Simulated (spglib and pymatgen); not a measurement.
```cif
data_O12Ru2Sr4Tb2
_chemical_formula_sum 'Sr4 Tb2 Ru2 O12'
_space_group_name_H-M_alt 'P21/c'
_space_group_IT_number 14
_space_group_name_Hall '-P 2ybc'
_cell_length_a 5.82291
_cell_length_b 5.89708
_cell_length_c 10.07662
_cell_angle_alpha 90.000
_cell_angle_beta 124.876
_cell_angle_gamma 90.000
loop_
_space_group_symop_operation_xyz
  'x, y, z'
  '-x, -y, -z'
  '-x, y+1/2, -z+1/2'
  'x, -y+1/2, z+1/2'
loop_
_atom_site_label
_atom_site_type_symbol
_atom_site_symmetry_multiplicity
_atom_site_Wyckoff_symbol
_atom_site_fract_x
_atom_site_fract_y
_atom_site_fract_z
_atom_site_occupancy
Sr1 Sr 4 e 0.24025 0.53833 0.24939 1
Tb1 Tb 2 d 0.50000 0.00000 0.50000 1
Ru1 Ru 2 a 0.00000 0.00000 0.00000 1
O1 O 4 e 0.23101 0.30221 0.46026 1
O2 O 4 e 0.84779 0.27198 0.04245 1
O3 O 4 e 0.68961 0.47871 0.26680 1
```

Question: List the strongest reflections for Fe Kα radiation (λ = 1.93735 Å).

Answer: Simulated powder pattern, Fe Kα, λ = 1.93735 Å (kinematic, ideal powder, no thermal factors, no anomalous dispersion; the 30 strongest lines at most, above 1 %, up to 2θ = 90°):

| 2θ (°) | d (Å) | I/Imax (%) | hkl |
|---|---|---|---|
| 23.28 | 4.801 | 3.8 | (011) |
| 23.56 | 4.744 | 2.8 | (-1 0 2) |
| 27.04 | 4.143 | 22 | (-1 1 1) |
| 27.11 | 4.133 | 9.6 | (002) |
| 38.36 | 2.949 | 48 | (020) |
| 38.56 | 2.934 | 100 | (111) |
| 38.77 | 2.919 | 99 | (-1 1 3) |
| 38.87 | 2.911 | 48 | (-2 0 2) |
| 40.83 | 2.777 | 2.3 | (021) |
| 45.42 | 2.509 | 2.5 | (120) |
| 45.71 | 2.494 | 4.7 | (-2 1 1) |
| 45.91 | 2.484 | 2.4 | (-1 0 4) |
| 55.75 | 2.072 | 51 | (-2 2 2) |
| 55.90 | 2.067 | 27 | (004) |
| 62.68 | 1.862 | 4.1 | (-1 3 1) |
| 62.92 | 1.856 | 2.2 | (220) |
| 63.02 | 1.853 | 2.4 | (113) |
| 63.22 | 1.848 | 3.1 | (-2 2 4) |
| 64.40 | 1.818 | 2.1 | (130) |
| 64.47 | 1.816 | 2.7 | (-1 3 2) |
| 69.50 | 1.700 | 16 | (131) |
| 69.64 | 1.697 | 17 | (-1 3 3) |
| 69.83 | 1.692 | 20 | (024) |
| 69.89 | 1.691 | 11 | (202) |
| 70.03 | 1.688 | 21 | (-3 1 1) |
| 70.45 | 1.679 | 32 | (-3 1 5)+(-2 0 6) |
| 82.15 | 1.474 | 6.6 | (040) |
| 82.65 | 1.467 | 15 | (222) |
| 83.18 | 1.459 | 15 | (-2 2 6) |
| 83.43 | 1.456 | 7.6 | (-4 0 4) |

Structure: Materials Project mp-6068, relaxed with DFT. By spglib and pymatgen, symprec 0.01 Å.
